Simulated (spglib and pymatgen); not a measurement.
Data:

```
Dy2(GePt3)3
1.0
    6.70766    -3.89107     0.00000
    6.70766     3.89107     0.00000
   -4.53161     0.00000     8.98462
Dy Ge Pt
4 6 18
Direct
  0.75390   0.58370   0.25120
  0.24610   0.41630   0.74880
  0.41630   0.24610   0.24880
  0.58370   0.75390   0.75120
  0.18210   0.63830   0.50280
  0.81790   0.36170   0.49720
  0.36170   0.81790   0.99720
  0.63830   0.18210   0.00280
  0.00000   0.50000   0.00000
  0.50000   0.00000   0.50000
  0.79700   0.97560   0.42040
  0.20300   0.02440   0.57960
  0.02440   0.20300   0.07960
  0.97560   0.79700   0.92040
  0.69630   0.85850   0.07860
  0.30370   0.14150   0.92140
  0.14150   0.30370   0.42140
  0.85850   0.69630   0.57860
  0.35670   0.52370   0.07570
  0.64330   0.47630   0.92430
  0.47630   0.64330   0.42430
  0.52370   0.35670   0.57570
  0.08690   0.70170   0.25790
  0.91310   0.29830   0.74210
  0.29830   0.91310   0.24210
  0.70170   0.08690   0.75790
  0.13440   0.86560   0.75000
  0.86560   0.13440   0.25000
```

Reduce this cell to its standard setting and name the space group.

Monoclinic, point group 2/m, Pearson symbol mS56; the primitive cell holds 28 atoms. Sites, in one of the equivalent choices of origin:

Space group C2/c (No. 15); a = 13.415 Å, b = 7.782 Å, c = 10.063 Å, α = γ = 90.00°, β = 116.77°

```
atom  site  symmetry       x       y       z
----  ----  --------  ------  ------  ------
Dy      8f         1  0.1688  0.4149  0.2512
Ge      8f         1  0.0898  0.2719  0.4972
Ge      4c        -1  0.2500  0.2500  0.0000
Pt      8f         1  0.1137  0.0893  0.0796
Pt      8f         1  0.2226  0.0811  0.4214
Pt      8f         1  0.4402  0.0835  0.0757
Pt      8f         1  0.3943  0.3074  0.2579
Pt      4e         2  0.0000  0.1344  0.2500
```

Coordinates from mp-641314 of the Materials Project (computed, not measured). By spglib and pymatgen, symprec 0.01 Å.
